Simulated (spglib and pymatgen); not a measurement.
Space group Fm-3m (No. 225); a = b = c = 8.535 Å, α = β = γ = 90.00°

```json
[
 {"atom": "K", "site": "8c", "symmetry": "-43m", "x": "0.2500", "y": "0.2500", "z": "0.2500"},
 {"atom": "Na", "site": "4b", "symmetry": "m-3m", "x": "0.5000", "y": "0.5000", "z": "0.5000"},
 {"atom": "Ru", "site": "4a", "symmetry": "m-3m", "x": "0.0000", "y": "0.0000", "z": "0.0000"},
 {"atom": "F", "site": "24e", "symmetry": "4m.m", "x": "0.0000", "y": "0.0000", "z": "0.2369"}
]
```

Problem. How many optical modes are there at Γ, of which symmetry, and which show in IR and Raman spectra?

Solution. Point group m-3m, 10 atoms in the primitive cell, 30 modes. Γ = A1g + Eg + T1g + 2T2g + 5T1u + T2u. Acoustic: T1u. IR active: 4T1u. Raman active: A1g + Eg + 2T2g. Silent: T1g + T2u. (Labels as in phonopy's character tables, standard setting.)

The structure is the DFT-relaxed one (GGA, GGA+U or r2SCAN) of Materials Project entry mp-1111874. Worked out with spglib and pymatgen to 0.01 Å.
